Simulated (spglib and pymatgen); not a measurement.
Simulated powder pattern, Fe Kα, λ = 1.93735 Å (kinematic, ideal powder, no thermal factors, no anomalous dispersion; the 14 strongest lines at most, above 1 %, up to 2θ = 90°):

| 2θ (°) | I/Imax (%) |
|---|---|
| 15.95 | 1.1 |
| 30.28 | 26 |
| 32.23 | 1.5 |
| 34.41 | 4.7 |
| 44.81 | 100 |
| 53.80 | 56 |
| 58.88 | 8.8 |
| 62.99 | 3.9 |
| 64.12 | 1.8 |
| 67.44 | 5.2 |
| 72.54 | 26 |
| 75.69 | 7.3 |
| 83.83 | 3.4 |
| 87.44 | 3.7 |

Task: Pick the candidate that matches the pattern.
A) Lu3Ga5Co, P-62m (No. 189), a = b = 6.7370 Å, c = 4.1071 Å, α = β = 90.00°, γ = 120.00°
B) Lu2Ga3Cu, P3m1 (No. 156), a = b = 4.2820 Å, c = 6.9800 Å, α = β = 90.00°, γ = 120.00°
C) LuGa5Co, P4/mmm (No. 123), a = b = 4.2053 Å, c = 6.7510 Å, α = β = γ = 90.00°
D) LuCuAs2, P4/nmm, origin choice 1 (No. 129), a = b = 3.8262 Å, c = 9.7365 Å, α = β = γ = 90.00°

Result: B, Lu2Ga3Cu, P3m1 (No. 156), a = b = 4.2820 Å, c = 6.9800 Å, α = β = 90.00°, γ = 120.00°

Other candidates: Lu3Ga5Co, DFT-relaxed, Materials Project mp-1206831; LuCuAs2, DFT-relaxed, Materials Project mp-1079944; LuGa5Co, DFT-relaxed, Materials Project mp-1025155.

The structure is the DFT-relaxed one (GGA, GGA+U or r2SCAN) of Materials Project entry mp-1222365. By spglib and pymatgen, symprec 0.01 Å.
